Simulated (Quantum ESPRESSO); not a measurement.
# Effort and miss along a sweep of ecutwfc: Hf₂N (P1, 6 atoms in the cell)

```
CELL_PARAMETERS angstrom
      5.31312     0.00000     0.00000
      0.00000     5.31312     0.00000
      0.00000     0.00000     3.24210
ATOMIC_POSITIONS crystal
  Hf 0.28451 0.27499 0.98853
  Hf 0.70708 0.73773 0.00527
  Hf 0.18153 0.79006 0.52944
  Hf 0.82769 0.23157 0.46881
  N  0.00023 0.97354 0.98769
  N  0.49894 0.49211 0.52026
```

Method: LDA (PZ), GBRV 1.5 ultrasoft (LDA) pseudopotentials (plane waves; Quantum ESPRESSO).

Base settings: ecutwfc = 40 Ry; ecutrho = 320 Ry; occupations = smearing; smearing = fd; degauss = 0.0073499 Ry; potentials = {Hf: hf_lda_v1.uspp.F.UPF, N: n_lda_v1.2.uspp.F.UPF}; K_POINTS = automatic 4 4 6 0 0 0; conv_thr = 1e-10 Ry; mixing_beta = 0.4.

Misses are taken against the tightest run, 60 Ry (ecutrho: 320 Ry → 480 Ry), which need not be fully converged itself. The energy is the free energy per atom.

The count of work is k-points × plane waves × bands × iterations; it is no time, and leaves out set-up, grids and terms that scale otherwise. Core times come from one kind of shared machine and are given to one figure; runs under 30 s give none.

The starting cell comes from a database of computed structures (which also holds hypothetical and non-ambient phases and stackings), without a prior relaxation at this level. Its atoms were displaced at random from the sites of space group no. 136. In the base run, with a pressure of about -3 GPa the cell is away from its equilibrium volume at this level. In the base run, forces exceed 1 eV/Å.

The runs (ecutwfc): 16 Ry (ecutrho: 320 Ry → 128 Ry) | 20 Ry (ecutrho: 320 Ry → 160 Ry) | 28 Ry (ecutrho: 320 Ry → 224 Ry) | 32 Ry (ecutrho: 320 Ry → 256 Ry) | 36 Ry (ecutrho: 320 Ry → 288 Ry) | 40 Ry | 46 Ry (ecutrho: 320 Ry → 368 Ry) | 52 Ry (ecutrho: 320 Ry → 416 Ry) | 60 Ry (ecutrho: 320 Ry → 480 Ry).

Question: Which is the coarsest setting among those run that, with all tighter ones, holds the energy within 20 meV/atom of the reference, and what does it save?

Answer: 40 Ry, off by 15 meV/atom; its saving against the reference is no more than about a factor of 2 in the count of work.

Question: Which is the coarsest setting among those run that, with all tighter ones, holds the energy within 5 meV/atom of the reference, and what does it save?

Answer: 46 Ry (ecutrho: 320 Ry → 368 Ry), off by 4.1 meV/atom; its saving against the reference is no more than about a factor of 2 in the count of work.

Question: What does the step from 16 Ry (ecutrho: 320 Ry → 128 Ry) to 52 Ry (ecutrho: 320 Ry → 416 Ry) buy?

Answer: It takes the miss in the energy from 3700 to 1.3 meV/atom, for 5.8 times the count of work and roughly 6 times the time.

```csv
ecutwfc,energy less reference (meV/atom),pressure less reference (GPa),largest difference in the force on any atom (eV/Å),count of work / reference,core time / reference (rough)
16 Ry (ecutrho: 320 Ry → 128 Ry),3679.89,-136.45,0.410,0.14,0.1
20 Ry (ecutrho: 320 Ry → 160 Ry),963.14,-43.87,0.326,0.19,0.2
28 Ry (ecutrho: 320 Ry → 224 Ry),115.11,-3.94,0.008,0.30,0.3
32 Ry (ecutrho: 320 Ry → 256 Ry),59.42,-1.99,0.009,0.37,0.4
36 Ry (ecutrho: 320 Ry → 288 Ry),30.89,-1.28,0.010,0.47,0.5
40 Ry,14.58,-0.75,0.004,0.54,0.7
46 Ry (ecutrho: 320 Ry → 368 Ry),4.12,-0.21,0.002,0.67,0.7
52 Ry (ecutrho: 320 Ry → 416 Ry),1.32,-0.02,0.001,0.81,0.9
60 Ry (ecutrho: 320 Ry → 480 Ry),0.00,0.00,0.000,1.0,1
```
